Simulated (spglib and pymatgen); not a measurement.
## Y2MnCoO6 in P2₁/c

Space group P2₁/c (No. 14); a = 5.226 Å, b = 5.572 Å, c = 9.097 Å, α = 90.00°, β = 124.75°, γ = 90.00°

```csv
atom,site,symmetry,x,y,z
Y,4e,1,0.2298,0.9267,0.2496
Mn,2b,-1,0.5000,0.5000,0.5000
Co,2c,-1,0.0000,0.0000,0.5000
O,4e,1,0.6367,0.0343,0.2430
O,4e,1,0.8495,0.1865,0.0512
O,4e,1,0.2636,0.2082,0.4441
```

Question: Expand the sites to the full conventional cell.

Answer: 20 atoms, in fractional coordinates:

```json
[
 {"atom": "Y", "x": "0.2298", "y": "0.5733", "z": "0.7496"},
 {"atom": "Y", "x": "0.2298", "y": "0.9267", "z": "0.2496"},
 {"atom": "Y", "x": "0.7702", "y": "0.0733", "z": "0.7504"},
 {"atom": "Y", "x": "0.7702", "y": "0.4267", "z": "0.2504"},
 {"atom": "Mn", "x": "0.5000", "y": "0.0000", "z": "0.0000"},
 {"atom": "Mn", "x": "0.5000", "y": "0.5000", "z": "0.5000"},
 {"atom": "Co", "x": "0.0000", "y": "0.0000", "z": "0.5000"},
 {"atom": "Co", "x": "0.0000", "y": "0.5000", "z": "0.0000"},
 {"atom": "O", "x": "0.3633", "y": "0.5343", "z": "0.2570"},
 {"atom": "O", "x": "0.3633", "y": "0.9657", "z": "0.7570"},
 {"atom": "O", "x": "0.6367", "y": "0.0343", "z": "0.2430"},
 {"atom": "O", "x": "0.6367", "y": "0.4657", "z": "0.7430"},
 {"atom": "O", "x": "0.1505", "y": "0.6865", "z": "0.4488"},
 {"atom": "O", "x": "0.1505", "y": "0.8135", "z": "0.9488"},
 {"atom": "O", "x": "0.8495", "y": "0.1865", "z": "0.0512"},
 {"atom": "O", "x": "0.8495", "y": "0.3135", "z": "0.5512"},
 {"atom": "O", "x": "0.2636", "y": "0.2082", "z": "0.4441"},
 {"atom": "O", "x": "0.2636", "y": "0.2918", "z": "0.9441"},
 {"atom": "O", "x": "0.7364", "y": "0.7082", "z": "0.0559"},
 {"atom": "O", "x": "0.7364", "y": "0.7918", "z": "0.5559"}
]
```

Structure: Materials Project mp-1189894, relaxed with DFT. (spglib and pymatgen; tolerance 0.01 Å.)
